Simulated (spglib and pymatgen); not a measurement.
PrSiP3: orthorhombic, a = 5.8994 Å, b = 25.4981 Å, c = 5.7318 Å, α = 90.00°, β = 90.00°, γ = 90.00°.

Task: Compute d for (311) and (221) and their interplanar angle.

Result: d(311) = 1.855 Å, d(221) = 2.569 Å, angle between normals 11.1°; both lie in the zone [-1 -1 4].

Task: Compute d for (2 0 -1) and (331) and their interplanar angle.

Result: d(2 0 -1) = 2.623 Å, d(331) = 1.817 Å, angle between normals 47.4°; both lie in the zone [3 -5 6].

Task: Give the spacings of the planes (221) and (2 -2 3) and the angle between them.

Result: d(221) = 2.569 Å, d(2 -2 3) = 1.591 Å, angle between normals 35.1°; both lie in the zone [2 -1 -2].

Structure: Materials Project mp-1200190, relaxed with DFT. (spglib and pymatgen; tolerance 0.01 Å.)
